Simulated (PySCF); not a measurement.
A run for PySCF: D3(BJ) and D4 dispersion corrections on CH4AsN (a complex), monomers drawn apart or pushed together.

```python
from pyscf import gto
from pyscf.dispersion import dftd3, dftd4

mol = gto.M(
    atom='''
    C     0.67961374    0.21391318   -0.39599654
    N     1.23491063    0.01474633    0.58633894
    H     0.16018253    0.39957832   -1.30911524
    As   -0.84295157   -0.22702269    6.32365570
    H     0.37994557    0.67531890    6.41177386
    H     0.01258090   -1.47893960    6.18876193
    H    -0.92262758   -0.37076416    7.84335632
    ''',
    basis='def2-svp',
    charge=0, spin=0, verbose=0, max_memory=1800)
d3, d4 = {}, {}
for xc in ['hf', 'pbe', 'blyp', 'revpbe', 'tpss', 'r2scan', 'b3lyp', 'pbe0', 'bhlyp', 'camb3lyp', 'b2plyp']:
    d3[xc] = float(dftd3.DFTD3Dispersion(mol, xc=xc, version='d3bj', atm=False).get_dispersion()['energy'])
    print(f'D3(BJ) {xc:10s} {d3[xc]:14.8f} Eh')
for xc in ['hf', 'pbe', 'blyp', 'revpbe', 'tpss', 'r2scan', 'b3lyp', 'pbe0', 'bhlyp', 'camb3lyp', 'b2plyp']:
    d4[xc] = float(dftd4.DFTD4Dispersion(mol, xc={'camb3lyp': 'cam-b3lyp'}.get(xc, xc), atm=True).get_dispersion()['energy'])
    print(f'D4     {xc:10s} {d4[xc]:14.8f} Eh')
```

The log:

```
D3(BJ) hf            -0.02618942 Eh
D3(BJ) pbe           -0.00234994 Eh
D3(BJ) blyp          -0.00508125 Eh
D3(BJ) revpbe        -0.00628850 Eh
D3(BJ) tpss          -0.00290436 Eh
D3(BJ) r2scan        -0.00061549 Eh
D3(BJ) b3lyp         -0.00413693 Eh
D3(BJ) pbe0          -0.00196617 Eh
D3(BJ) bhlyp         -0.00324546 Eh
D3(BJ) camb3lyp      -0.00172053 Eh
D3(BJ) b2plyp        -0.00187673 Eh
D4     hf            -0.00814113 Eh
D4     pbe           -0.00192457 Eh
D4     blyp          -0.00443935 Eh
D4     revpbe        -0.00709843 Eh
D4     tpss          -0.00260334 Eh
D4     r2scan        -0.00047382 Eh
D4     b3lyp         -0.00310338 Eh
D4     pbe0          -0.00158338 Eh
D4     bhlyp         -0.00216845 Eh
D4     camb3lyp      -0.00157173 Eh
D4     b2plyp        -0.00132100 Eh
```

The run finished.

Cost: around 0.05 core-seconds (rough).
